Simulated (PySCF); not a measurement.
From computed data to an observable: chemical shift, span and skew from a shielding tensor

BH3OSe, SMILES OB[SeH]. Atoms are numbered in the order given.

```xyz
6

B     -0.5764    -1.1026     0.0000
H     -1.7576    -1.2711     0.0000
O      0.2264    -2.1852     0.0000
H      1.1677    -1.9942     0.0000
Se     0.0061     0.7578     0.0000
H      1.4539     0.4933     0.0000
```
Charge 0, spin multiplicity 1.

Geometry optimised at PBE0-D3(BJ)/def2-TZVP. The values are those of a single conformer.

GIAO shieldings from PySCF with PBE0/pcSseg-2, non-relativistic, no solvent. The symmetric part of the tensor of Se5 has the principal values 1437.1, 1753.7, 2315.6 ppm. The same nucleus in Me2Se has σ = 1739.2 ppm at this level (PySCF, at its B3LYP-D3(BJ)/def2-TZVP geometry).

Work out the isotropic shielding, the ⁷⁷Se shift against Me2Se, the span and the skew.


σ(iso) = (σ11 + σ22 + σ33)/3 = 1835.5 ppm. δ = σ(ref) − σ(iso) = 1739.2 − (1835.5) = -96.3 ppm.
Span Ω = σ33 − σ11 = 878.5 ppm. Skew κ = 3(σ(iso) − σ22)/Ω = 0.28. Tumbling in solution averages the tensor to δ; in a static solid the shielding alone would spread this spin-1/2 line over Ω.
